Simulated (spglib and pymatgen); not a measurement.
Rb2NaHoF6: a form to analyse

A powder of Rb2NaHoF6 is cubic.

Simulated powder pattern, Cu Kα, λ = 1.54184 Å (kinematic, ideal powder, no thermal factors, no anomalous dispersion; the 18 strongest lines at most, above 1 %, up to 2θ = 90°):

```
2θ (°)  I/Imax (%)
------  ----------
17.10           44
19.77          3.5
28.11          100
33.09           24
34.61          4.0
40.17           42
43.95         10.0
49.75           42
52.99          9.7
58.11           26
61.05          9.5
65.78           19
68.53          3.1
73.00          8.4
75.63          5.2
79.96           22
82.52          5.6
86.76          4.0
```

Q: What lattice and cell parameters give these lines?

A: With 1/d² = (h² + k² + l²)/a², the values of sin²θ stand in the ratios 3 : 4 : 8 : 11 : 12 : 16 : 19 : 24 : 27 : 32 : 35 : 40 : 43 : 48 : 51 : 56 : 59 : 64. Centring F, a = b = c = 8.9791 Å, α = β = γ = 90.00°. Lines: 17.10° (111), 19.77° (200), 28.11° (220), 33.09° (311), 34.61° (222), 40.17° (400), 43.95° (331), 49.75° (422), 52.99° (511)+(333), 58.11° (440), 61.05° (531), 65.78° (620), 68.53° (533), 73.00° (444), 75.63° (551)+(711), 79.96° (642), 82.52° (731)+(553), 86.76° (800). The structure behind the pattern has space group Fm-3m (No. 225); the lines alone need not fix it.

Structure: Materials Project mp-15317, relaxed with DFT. Worked out with spglib and pymatgen to 0.01 Å.
